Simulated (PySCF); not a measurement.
C7H10OSi, SMILES C=CC[SiH2]c1ccco1, GFN2-xTB optimised geometry.

```
19

C     -1.87    -3.61     1.17
C     -1.57    -2.89     0.11
C     -0.59    -1.77     0.10
Si    -1.49    -0.08     0.00
C     -0.18     1.26     0.00
C      1.19     1.26     0.00
C      1.60     2.61     0.00
C      0.45     3.34     0.00
O     -0.62     2.54     0.00
H     -1.39    -3.44     2.12
H     -2.60    -4.40     1.14
H     -2.07    -3.07    -0.83
H      0.07    -1.87    -0.77
H      0.03    -1.81     0.99
H     -2.28     0.00    -1.23
H     -2.37     0.08     1.17
H      1.82     0.39     0.00
H      2.60     2.98     0.00
H      0.28     4.40     0.00
```

Density from PBE/def2-SVP (PySCF) at that geometry.

Minimum of the electron density along straight lines between bonded atoms, close to the bond critical point (lines longer than 1.1 times the sum of covalent radii, or with two minima, are not listed):

```tsv
bond	length / Å	ρ at the minimum / e bohr⁻³	∇²ρ there / e bohr⁻⁵	position (fraction from the first atom)
C1–C2	1.321	0.343	-0.90	0.50
C2–C3	1.486	0.255	-0.57	0.50
C3–Si4	1.910	0.109	0.28	0.62
Si4–C5	1.873	0.113	0.35	0.39
C5–C6	1.370	0.318	-0.77	0.51
C6–C7	1.412	0.290	(withheld)	0.50
C7–C8	1.362	0.323	-0.80	0.48
C5–O9	1.356	0.279	(withheld)	0.33
C8–O9	1.339	0.294	(withheld)	0.33
C1–H10	1.078	0.279	-1.04	0.63
C1–H11	1.077	0.280	-1.05	0.63
C2–H12	1.082	0.280	-1.04	0.63
C3–H13	1.091	0.269	-0.94	0.63
C3–H14	1.091	0.270	-0.95	0.63
Si4–H15	1.469	0.116	0.30	0.49
Si4–H16	1.467	0.117	0.31	0.49
C6–H17	1.071	0.283	-1.08	0.63
C7–H18	1.071	0.283	-1.08	0.64
C8–H19	1.073	0.288	-1.13	0.65
```

Q: Some entries are withheld; supply them.

A: 
- C6–C7, ∇²ρ there / e bohr⁻⁵: -0.66
- C5–O9, ∇²ρ there / e bohr⁻⁵: 0.04
- C8–O9, ∇²ρ there / e bohr⁻⁵: 0.02
